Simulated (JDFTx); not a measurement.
An input for JDFTx (a modified build) (Fe(100), CANDLE, water, 1 M KCl; bohr, hartree) and the course of its log:

```
lattice \
  5.4103614838 0.0000000000 0.0000000000 \
  0.0000000000 5.4103614838 0.0000000000 \
  0.0000000000 0.0000000000 41.0070569044
coords-type Lattice
ion Fe 0.0000000000 0.0000000000 -0.1319373270 0
ion Fe 0.5000000000 0.5000000000 -0.0659686640 0
ion Fe 0.0000000000 0.0000000000 0.0000000000 0
ion Fe 0.5000000000 0.5000000000 0.0659686640 0
ion Fe 0.0000000000 0.0000000000 0.1319373270 0
ion-species pseudo/fe_pbe_v1.5.upf
elec-cutoff 20 100
elec-ex-corr gga-PBE
coulomb-interaction Slab 001
coulomb-truncation-embed 0 0 0
kpoint-folding 10 10 1
elec-smearing Fermi 0.004
elec-n-bands 56
spintype z-spin
elec-initial-magnetization 12 no
initial-magnetic-moments Fe 2.4 2.4 2.4 2.4 2.4
elec-initial-charge +0.0819
electronic-scf nIterations 100 energyDiffThreshold 1e-08 mixFraction 0.3
fluid LinearPCM
pcm-variant CANDLE
fluid-solvent H2O
fluid-cation K+ 1
fluid-anion Cl- 1
fluid-minimize nIterations 400 knormThreshold 1e-11
wavefunction read f0.wfns
elec-initial-eigenvals f0.eigenvals
fluid-initial-state f0.fluidState
dump-name f0_q0.$VAR
dump End State Ecomponents EigStats BandEigs Forces ElecDensity IonicPositions Fillings Kpoints Dtot FluidDebug BoundCharge FluidDensity
```

```
[one cycle in 5 is shown, and the last three; fluid-solver lines are left out]
	FillingsUpdate:  mu: -0.070642958  nElectrons: 80.081900  magneticMoment: [ Abs: 14.04385  Tot: +13.43673 ]
SCF: Cycle:  0   F: -621.085054645044352   dF: +7.742e-01   |Residual|: 3.435e-01   |deigs|: 1.575e-03
	FillingsUpdate:  mu: -0.109223544  nElectrons: 80.081900  magneticMoment: [ Abs: 14.06814  Tot: +13.40481 ]
SCF: Cycle:  5   F: -621.859973016489448   dF: -6.833e-03   |Residual|: 1.946e-02   |deigs|: 3.970e-03
	FillingsUpdate:  mu: -0.122333341  nElectrons: 80.081900  magneticMoment: [ Abs: 14.03218  Tot: +13.42803 ]
SCF: Cycle: 10   F: -621.861365149622770   dF: -3.917e-05   |Residual|: 2.714e-03   |deigs|: 1.345e-03
	FillingsUpdate:  mu: -0.124162367  nElectrons: 80.081900  magneticMoment: [ Abs: 14.05048  Tot: +13.44433 ]
SCF: Cycle: 15   F: -621.861440317087158   dF: -4.698e-06   |Residual|: 8.620e-04   |deigs|: 5.777e-04
	FillingsUpdate:  mu: -0.123080180  nElectrons: 80.081900  magneticMoment: [ Abs: 14.04974  Tot: +13.44608 ]
SCF: Cycle: 20   F: -621.861449997120303   dF: +3.088e-07   |Residual|: 4.372e-04   |deigs|: 3.191e-04
	FillingsUpdate:  mu: -0.122534208  nElectrons: 80.081900  magneticMoment: [ Abs: 14.04814  Tot: +13.44435 ]
SCF: Cycle: 25   F: -621.861450812194562   dF: +1.005e-07   |Residual|: 2.228e-04   |deigs|: 1.254e-04
	FillingsUpdate:  mu: -0.122537701  nElectrons: 80.081900  magneticMoment: [ Abs: 14.04786  Tot: +13.44419 ]
SCF: Cycle: 30   F: -621.861450932323919   dF: +3.847e-09   |Residual|: 1.598e-04   |deigs|: 7.311e-05
	FillingsUpdate:  mu: -0.122527740  nElectrons: 80.081900  magneticMoment: [ Abs: 14.04788  Tot: +13.44416 ]
SCF: Cycle: 35   F: -621.861450961846572   dF: -2.130e-08   |Residual|: 5.064e-05   |deigs|: 3.562e-05
	FillingsUpdate:  mu: -0.122536026  nElectrons: 80.081900  magneticMoment: [ Abs: 14.04788  Tot: +13.44416 ]
SCF: Cycle: 40   F: -621.861450966098914   dF: -2.053e-08   |Residual|: 5.430e-05   |deigs|: 1.586e-05
	FillingsUpdate:  mu: -0.122538134  nElectrons: 80.081900  magneticMoment: [ Abs: 14.04788  Tot: +13.44416 ]
SCF: Cycle: 45   F: -621.861450967616747   dF: -2.181e-07   |Residual|: 4.587e-05   |deigs|: 2.057e-05
	FillingsUpdate:  mu: -0.122519047  nElectrons: 80.081900  magneticMoment: [ Abs: 14.04788  Tot: +13.44416 ]
SCF: Cycle: 50   F: -621.861450685637806   dF: +2.836e-07   |Residual|: 2.229e-04   |deigs|: 1.341e-04
	FillingsUpdate:  mu: -0.122535422  nElectrons: 80.081900  magneticMoment: [ Abs: 14.04788  Tot: +13.44415 ]
SCF: Cycle: 55   F: -621.861450895037365   dF: +8.190e-08   |Residual|: 1.242e-04   |deigs|: 2.378e-05
	FillingsUpdate:  mu: -0.122551812  nElectrons: 80.081900  magneticMoment: [ Abs: 14.04787  Tot: +13.44416 ]
SCF: Cycle: 60   F: -621.861450968136182   dF: +8.682e-09   |Residual|: 5.930e-05   |deigs|: 9.753e-06
	FillingsUpdate:  mu: -0.122512248  nElectrons: 80.081900  magneticMoment: [ Abs: 14.04788  Tot: +13.44415 ]
SCF: Cycle: 65   F: -621.861450719345271   dF: +2.400e-07   |Residual|: 2.003e-04   |deigs|: 4.335e-05
	FillingsUpdate:  mu: -0.122538163  nElectrons: 80.081900  magneticMoment: [ Abs: 14.04788  Tot: +13.44415 ]
SCF: Cycle: 70   F: -621.861450930721503   dF: +4.826e-08   |Residual|: 9.844e-05   |deigs|: 1.104e-05
	FillingsUpdate:  mu: -0.122573325  nElectrons: 80.081900  magneticMoment: [ Abs: 14.04788  Tot: +13.44415 ]
SCF: Cycle: 75   F: -621.861450963926814   dF: -3.041e-09   |Residual|: 7.994e-05   |deigs|: 3.529e-05
	FillingsUpdate:  mu: -0.122548185  nElectrons: 80.081900  magneticMoment: [ Abs: 14.04788  Tot: +13.44415 ]
SCF: Cycle: 80   F: -621.861450979530446   dF: -9.169e-09   |Residual|: 2.884e-05   |deigs|: 1.722e-05
	FillingsUpdate:  mu: -0.122538628  nElectrons: 80.081900  magneticMoment: [ Abs: 14.04787  Tot: +13.44415 ]
SCF: Cycle: 85   F: -621.861450957292391   dF: -3.417e-07   |Residual|: 6.110e-05   |deigs|: 2.928e-05
	FillingsUpdate:  mu: -0.122548799  nElectrons: 80.081900  magneticMoment: [ Abs: 14.04788  Tot: +13.44415 ]
SCF: Cycle: 90   F: -621.861450976154515   dF: -1.515e-08   |Residual|: 3.174e-05   |deigs|: 1.057e-05
	FillingsUpdate:  mu: -0.122508110  nElectrons: 80.081900  magneticMoment: [ Abs: 14.04788  Tot: +13.44415 ]
SCF: Cycle: 95   F: -621.861450514738408   dF: +4.421e-07   |Residual|: 2.799e-04   |deigs|: 6.806e-05
	FillingsUpdate:  mu: -0.122549096  nElectrons: 80.081900  magneticMoment: [ Abs: 14.04788  Tot: +13.44415 ]
SCF: Cycle: 97   F: -621.861450976057995   dF: -1.893e-08   |Residual|: 3.130e-05   |deigs|: 1.065e-05
	FillingsUpdate:  mu: -0.122555851  nElectrons: 80.081900  magneticMoment: [ Abs: 14.04788  Tot: +13.44415 ]
SCF: Cycle: 98   F: -621.861450971169575   dF: +4.888e-09   |Residual|: 6.601e-05   |deigs|: 7.664e-06
	FillingsUpdate:  mu: -0.122536645  nElectrons: 80.081900  magneticMoment: [ Abs: 14.04787  Tot: +13.44415 ]
SCF: Cycle: 99   F: -621.861450911998986   dF: +5.917e-08   |Residual|: 1.121e-04   |deigs|: 2.085e-05
SCF: None of the convergence criteria satisfied after 100 iterations.
IonicMinimize: Iter:   0  F: -621.861450911998986  |grad|_K:  0.000e+00
IonicMinimize: Converged (|grad|_K<1.000000e-04).
```

This run gave no converged result. The loop ran out of cycles short of its threshold. It has stalled and not diverged: the last ten energies span 5e-07 Ha, so the total is near its end, but levels, forces and charges aren't shown converged.
